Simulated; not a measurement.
**Convergence study of the SCF threshold for GaN (P3m1, 4 atoms in the cell)**

```yaml
crystal:
  lattice:
    - [1.59021, -2.75433, 0.00000]
    - [1.59021, 2.75433, 0.00000]
    - [0.00000, 0.00000, 5.17443]
  atoms:
    - { symbol: Ga, position: [0.66667, 0.33333, 0.50966] }
    - { symbol: Ga, position: [0.33333, 0.66667, 0.00000] }
    - { symbol: N, position: [0.66667, 0.33333, 0.87700] }
    - { symbol: N, position: [0.33333, 0.66667, 0.37700] }
```

Computed with PBEsol, PAW files made with PBE (plane waves).

Base settings: basis.ecutwfc = 420 eV; kpoints.mp_grid.grid = 9 9 5; hamiltonian.xc = pbesol; hamiltonian.pseudopotentials = {kind: paw} (the program's default PAW files); scf.occupations.method = fermi_dirac; scf.occupations.width = 0.02 eV.

The mesh stays at the base's, so the ladder's end is converged at best in this setting alone.

Only quantities that move along the ladder and can be compared are tabulated.

The count of work is k-points × plane waves × bands × iterations; it is no time. 

The starting cell has typed, rounded lattice constants, without a prior relaxation at this level. Its lattice was rescaled by up to half a per cent. One atom was moved a little off its site on purpose. In the base run, forces exceed 1 eV/Å. The program's pressure includes its estimate of the finite-basis (Pulay) stress.

```tsv
scf.convergence.dr2_threshold	free energy less the last step's (meV/atom)	pressure (GPa)	count of work / last
0.1 eV	1.13	0.80	0.27
0.01 eV	0.12	0.75	0.33
0.001 eV	0.02	0.81	0.40
0.0001 eV	0.00	0.82	0.47
1e-05 eV	0.00	0.83	0.53
1e-06 eV	0.00	0.83	0.60
1e-07 eV	0.00	0.83	0.60
1e-08 eV	0.00	0.83	0.67
1e-10 eV	0.00	0.83	0.80
1e-12 eV	0.00	0.83	1.0
```

Coarsest scf.convergence.dr2_threshold that holds the pressure within 0.05 GPa of the last step, with all finer ones: 0.001 eV, at 0.40 of the last step's count of work; the step before is off by 0.08 GPa.

Coarsest scf.convergence.dr2_threshold that holds the free energy within 0.5 meV/atom of the last step, with all finer ones: 0.01 eV, at 0.33 of the last step's count of work; the step before is off by 1.1 meV/atom.

Keys are those of the program.
